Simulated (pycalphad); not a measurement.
All values are pycalphad results on the COST 507 light-alloy database (1999) (1 atm), not direct measurements. The data set is of 1999 and partly superseded. Amounts are mole fractions of atoms.

### Question
Give the equilibrium state of Mn-1.5Al (at.%) at 950 K.

### Answer
β-Mn, fraction 0.924, with 1.6 Al at.%; α-Mn, fraction 0.076, with 0.83 Al at.%.
